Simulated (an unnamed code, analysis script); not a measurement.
### Pd (Palladium): magnetic anisotropy by several levels

Symmetry: Fm-3m, No. 225, cubic system. Conventional cell: a = 3.893 Å, b = 3.893 Å, c = 3.893 Å, α = 90.00°, β = 90.00°, γ = 90.00°. Nearest to Pd lie 12 Pd at 2.75 Å.

- method: PBEsol, LAPW; spinors with self-consistent spin–orbit coupling, one run a direction (and 2 further levels or steps)
- program: the unnamed code and analysis script 1
- settings of one run: cutoff 306.002 eV, 17×17×17 k-mesh, cold occupations, smearing width 0.05 eV, starting moments 0.38 μB
- notes: The program’s warnings: stability check not made. All of this holds for the ferromagnetic order, the only one run; whether the real compound orders so is not tested.
- easy direction among those tried, spin–orbit part: not resolved
- hardest less easiest direction, mesh 17x17x17: 0.0047 meV a cell of 1 atom
- orbital moment of Pd no. 1 along its axis, moments [001]: 0.0487 μB

On the finest mesh the differences lie under 0.005 meV, while other levels give up to 0.061 meV, so nothing is resolved. On Pd no. 1 the orbital moment's part along the typed axis, for moments [001], is parallel to the spin, 14 % of it.

Wall times in the study that this comes from, which may hold more runs than are used here (unnamed code, Pd, 1 atom), on shared hosts:

| run | level | k-mesh | cutoff | hardware | runs | wall time |
| --- | --- | --- | --- | --- | --- | --- |
| SCF | PBEsol, LAPW, spin-polarised | 14×14×14 | 305.9 eV | 4 threads of Arm Neoverse N1 | 1 | 14 s |
| SCF, from a saved state | PBEsol, LAPW, spin-polarised | 17×17×17 | 305.9 eV | 4 threads of Arm Neoverse N1 | 1 | 16 s |
| SCF, from a saved state | PBEsol, LAPW, spin-orbit | 11×11×11 | 306 eV | 1 thread of Arm Neoverse N1 | 3 | 7.8 to 14 min each |
| SCF, from a saved state | PBEsol, LAPW, spin-orbit | 17×17×17 | 306 eV | 1 thread of Arm Neoverse N1 | 6 | 18 to 32 min each |

Each time is that of one step. Some steps read the files of earlier runs, which need not all be listed here.

[Hosts, paths, dates, database ids (printed as entryN), source tags and the programs' standing remarks are cut or masked in the printed files.]
